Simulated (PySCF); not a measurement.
Gas-phase reaction: SnF2 + 2 ClF ⇌ SnF4 + Cl2

Computed with PySCF and rigid-rotor harmonic-oscillator thermochemistry at 1 bar. † marks an energy on the PBE0/def2-TZVP geometry and frequencies. CCSD(T) freezes the core. All species are closed-shell singlets. B3LYP is the form with VWN-RPA correlation. Sn: scalar-relativistic def2 core potential, no spin-orbit coupling. CCSD(T) isn't extrapolated to the basis-set limit.

PBE0/def2-SVP† gives ΔH°(298 K) = -403 kJ.

Q: What do B3LYP/def2-TZVP†, ωB97M-V/def2-TZVP†, CCSD(T)/def2-TZVPP† give?

A: B3LYP/def2-TZVP†: -388 kJ; ωB97M-V/def2-TZVP†: -421 kJ; CCSD(T)/def2-TZVPP†: -437 kJ. For scale, ΔH°(298 K) is -403 kJ at this level, -421 kJ at ωB97M-V/def2-TZVP†, and runs from -475 to -77 kJ over the 18 levels computed.
